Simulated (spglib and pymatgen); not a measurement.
## V$_{6}$Zn$_{3}$(FeO$_{6}$)$_{4}$ in P-1

Space group P-1 (No. 2); a = 6.768 Å, b = 8.143 Å, c = 9.947 Å, α = 105.48°, β = 104.98°, γ = 102.29°

```tsv
atom	site	symmetry	x	y	z
V	2i	1	0.1047	0.0980	0.3338
V	2i	1	0.2225	0.6593	0.2709
V	2i	1	0.5953	0.2729	0.1279
Zn	1g	-1	0.0000	0.5000	0.5000
Zn	2i	1	0.2850	0.2917	0.7963
Fe	2i	1	0.6200	0.0486	0.3924
Fe	2i	1	0.0425	0.2092	0.0151
O	2i	1	0.0741	0.0562	0.1439
O	2i	1	0.5574	0.1365	0.2314
O	2i	1	0.1802	0.4403	0.1833
O	2i	1	0.0171	0.7228	0.1669
O	2i	1	0.7641	0.2165	0.0336
O	2i	1	0.1302	0.0268	0.6518
O	2i	1	0.5270	0.2237	0.7292
O	2i	1	0.6537	0.7462	0.0045
O	2i	1	0.3325	0.0404	0.4259
O	2i	1	0.2138	0.6985	0.4550
O	2i	1	0.7205	0.4900	0.2528
O	2i	1	0.1244	0.3125	0.4159
```

### Question
Expand the sites to the full conventional cell.

### Answer
37 atoms, in fractional coordinates:

```
atom       x       y       z
----  ------  ------  ------
V     0.1047  0.0980  0.3338
V     0.8953  0.9020  0.6662
V     0.2225  0.6593  0.2709
V     0.7775  0.3407  0.7291
V     0.4047  0.7271  0.8721
V     0.5953  0.2729  0.1279
Zn    0.0000  0.5000  0.5000
Zn    0.2850  0.2917  0.7963
Zn    0.7150  0.7083  0.2037
Fe    0.3800  0.9514  0.6076
Fe    0.6200  0.0486  0.3924
Fe    0.0425  0.2092  0.0151
Fe    0.9575  0.7908  0.9849
O     0.0741  0.0562  0.1439
O     0.9259  0.9438  0.8561
O     0.4426  0.8635  0.7686
O     0.5574  0.1365  0.2314
O     0.1802  0.4403  0.1833
O     0.8198  0.5597  0.8167
O     0.0171  0.7228  0.1669
O     0.9829  0.2772  0.8331
O     0.2359  0.7835  0.9664
O     0.7641  0.2165  0.0336
O     0.1302  0.0268  0.6518
O     0.8698  0.9732  0.3482
O     0.4730  0.7763  0.2708
O     0.5270  0.2237  0.7292
O     0.3463  0.2538  0.9955
O     0.6537  0.7462  0.0045
O     0.3325  0.0404  0.4259
O     0.6675  0.9596  0.5741
O     0.2138  0.6985  0.4550
O     0.7862  0.3015  0.5450
O     0.2795  0.5100  0.7472
O     0.7205  0.4900  0.2528
O     0.1244  0.3125  0.4159
O     0.8756  0.6875  0.5841
```

Structure: Materials Project mp-542803, relaxed with DFT. (spglib and pymatgen; tolerance 0.01 Å.)
